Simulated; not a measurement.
# Direct or indirect: MgO (Fm-3m)

```cif
data_structure
_symmetry_space_group_name_H-M 'Fm-3m'
_symmetry_Int_Tables_number 225
_cell_length_a 4.2170
_cell_length_b 4.2170
_cell_length_c 4.2170
_cell_angle_alpha 90.000
_cell_angle_beta 90.000
_cell_angle_gamma 90.000
_cell_volume 74.99
loop_
_atom_site_label
_atom_site_type_symbol
_atom_site_symmetry_multiplicity
_atom_site_Wyckoff_symbol
_atom_site_fract_x
_atom_site_fract_y
_atom_site_fract_z
_atom_site_occupancy
Mg1 Mg 4 a 0.00000 0.00000 0.00000 1
O1 O 4 b 0.50000 0.00000 0.00000 1
```

Method: PBE, independent particles, without spin-orbit coupling, line width 0.1 eV (Gaussian). The band structure gives a fundamental gap of 4.71 eV. The spectrum of vertical transitions near the edge:

```
E (eV)  Im ε, E ∥ xyz
  4.26           0.00
  4.38           0.00
  4.50           0.00
  4.62           0.02
  4.74           0.16
  4.86           0.37
  4.98           0.49
  5.10           0.59
  5.22           0.66
  5.34           0.72
  5.46           0.77
  5.58           0.82
  5.70           0.86
  5.82           0.90
  5.94           0.94
```

Problem. Is the gap direct or indirect, and about where do vertical transitions set in?

Solution. Direct: the band path has its least direct gap at the fundamental one, 4.71 eV, and the curves rise from there. Lines are broadened by 0.1 eV, which spreads the edge.

Measured cost of the runs behind these results (PBE, MgO, 2 atoms, k-mesh 10×10×10, cutoff 420 eV), all on 4 threads of Intel Xeon Platinum 8488C (Sapphire Rapids), shared host:

| run | dense mesh | wall time |
| --- | --- | --- |
| SCF and bands | – | 1.5 s |
| SCF and optical response | 10×10×10 | 2.2 s |

[Logs are printed without paths, hosts, clocks, repeated set-up lines and the standing remarks that a program may print on its own settings, such as how far it seeks lower states.]
